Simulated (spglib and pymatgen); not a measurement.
```yaml
crystal:
  lattice:
    - [-4.15125, 4.15125, 4.15125]
    - [4.15125, -4.15125, 4.15125]
    - [4.15125, 4.15125, -4.15125]
  atoms:
    - { symbol: Pr, position: [0.00000, 0.00000, 0.00000] }
    - { symbol: Fe, position: [0.00000, 0.00000, 0.50000] }
    - { symbol: Fe, position: [0.50000, 0.50000, 0.50000] }
    - { symbol: Fe, position: [0.00000, 0.50000, 0.00000] }
    - { symbol: Fe, position: [0.50000, 0.00000, 0.00000] }
    - { symbol: As, position: [0.34390, 0.18858, 0.84468] }
    - { symbol: As, position: [0.65610, 0.81142, 0.15532] }
    - { symbol: As, position: [0.34390, 0.49922, 0.15532] }
    - { symbol: As, position: [0.65610, 0.50078, 0.84468] }
    - { symbol: As, position: [0.84468, 0.34390, 0.18858] }
    - { symbol: As, position: [0.15532, 0.65610, 0.81142] }
    - { symbol: As, position: [0.15532, 0.34390, 0.49922] }
    - { symbol: As, position: [0.84468, 0.65610, 0.50078] }
    - { symbol: As, position: [0.18858, 0.84468, 0.34390] }
    - { symbol: As, position: [0.81142, 0.15532, 0.65610] }
    - { symbol: As, position: [0.49922, 0.15532, 0.34390] }
    - { symbol: As, position: [0.50078, 0.84468, 0.65610] }
```

Give the reciprocal lattice vectors (with 2π) and the volume of the Brillouin zone.

rows in 1/Å:
```
0.0000  0.7568  0.7568
0.7568  0.0000  0.7568
0.7568  0.7568  0.0000
```

Zone volume 0.8668 Å⁻³.

Reduce the Γ-centred 8×8×8 Monkhorst–Pack mesh by symmetry and time reversal: how many points are left?

35 of 512.

Structure: Materials Project mp-1189397, relaxed with DFT. Analysis: spglib and pymatgen, 0.01 Å.
